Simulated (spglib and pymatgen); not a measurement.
An unreduced description of a crystal follows.

```cif
data_H16Al2Cs2N8
_chemical_formula_sum 'Al2 Cs2 H16 N8'
_space_group_name_H-M_alt 'P 1'
_space_group_IT_number 1
_cell_length_a 11.84787
_cell_length_b 7.50608
_cell_length_c 9.16683
_cell_angle_alpha 144.968
_cell_angle_beta 39.312
_cell_angle_gamma 129.312
loop_
_space_group_symop_operation_xyz
  'x, y, z'
loop_
_atom_site_label
_atom_site_type_symbol
_atom_site_fract_x
_atom_site_fract_y
_atom_site_fract_z
_atom_site_occupancy
Al1 Al 0.81708 0.73988 0.27809 1
Al2 Al 0.31708 0.23988 0.77809 1
Cs1 Cs 0.81708 0.48537 0.52358 1
Cs2 Cs 0.31708 0.49439 0.53260 1
H1 H 0.49471 0.86268 0.19987 1
H2 H 0.63945 0.11708 0.85631 1
H3 H 0.09562 0.10082 0.20097 1
H4 H 0.59562 0.19798 0.29813 1
H5 H 0.47660 0.16276 0.81999 1
H6 H 0.13945 0.81590 0.55513 1
H7 H 0.65756 0.81700 0.23619 1
H8 H 0.03854 0.87894 0.85521 1
H9 H 0.29369 0.81810 0.20207 1
H10 H 0.97660 0.25992 0.91715 1
H11 H 0.84047 0.16166 0.85411 1
H12 H 0.15756 0.71984 0.13903 1
H13 H 0.99471 0.16386 0.50105 1
H14 H 0.53854 0.78178 0.75805 1
H15 H 0.79369 0.51692 0.90089 1
H16 H 0.34047 0.46284 0.15529 1
N1 N 0.48716 0.09436 0.38161 1
N2 N 0.64700 0.88540 0.67457 1
N3 N 0.98716 0.04716 0.33441 1
N4 N 0.89796 0.34340 0.97081 1
N5 N 0.23620 0.63636 0.08537 1
N6 N 0.73620 0.68356 0.13257 1
N7 N 0.14700 0.93260 0.72177 1
N8 N 0.39796 0.29620 0.92361 1
```

Task: Find the space group, the conventional cell and the occupied Wyckoff positions.

Result: Tetragonal, point group 4/m, Pearson symbol tP28; the primitive cell holds 28 atoms. Sites, in one of the equivalent choices of origin:

Space group P4/n, origin choice 1 (No. 85); a = b = 7.5061 Å, c = 5.2621 Å, α = β = γ = 90.00°

```
atom  site  symmetry       x       y       z
----  ----  --------  ------  ------  ------
Cs      2c       4..  0.5000  0.0000  0.2455
Al      2a      -4..  0.0000  0.0000  0.0000
H       8g         1  0.1776  0.0234  0.5994
H       8g         1  0.2215  0.3405  0.2014
N       8g         1  0.3299  0.4191  0.2264
```

Structure: Materials Project mp-634446, relaxed with DFT. Analysis: spglib and pymatgen, 0.01 Å.
